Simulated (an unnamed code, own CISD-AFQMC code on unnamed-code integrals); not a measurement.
HBF, SMILES `[BH-]F` (lower singlet) (charge -1, multiplicity 1). This singlet lies 0.67 eV below the relaxed triplet at the level frozen-core CCSD(T)/aug-cc-pVTZ // B3LYP-D3(BJ)/def2-TZVPD (unnamed code).

Cartesian coordinates (Å):
SMILES: [BH-]F
```xyz
3

B     -0.0842     0.5399     0.0000
F      1.0874    -0.2060     0.0000
H     -1.0032    -0.3339     0.0000
```
Charge -1, spin multiplicity 1.

Frozen-core correlation energies in aug-cc-pVDZ at a geometry from B3LYP-D3(BJ)/def2-TZVPD, on an HF energy of -124.66028 Ha (<S^2> = 0.00, restricted and unstable towards unrestricted orbitals). Wave-function levels are from the unnamed code, the walk from an own CISD-AFQMC code on the unnamed code integrals (time step 0.005/Ha, trial state from CCSD amplitudes, largest double 0.09).

```tsv
level	correlation energy (mHa)
MP2	-302.6
CCSD	-321.5
CCSD(T)	-330.5
CCSDT(Q)	-331.9
```

### Question
What correlation energy does phaseless AFQMC give, and where does it lie among these levels?

### Answer
-331.6 ± 0.3 mHa (one standard error). AFQMC minus each level: MP2 -29.0 mHa, CCSD -10.1 mHa, CCSD(T) -1.1 mHa, CCSDT(Q) +0.3 mHa.
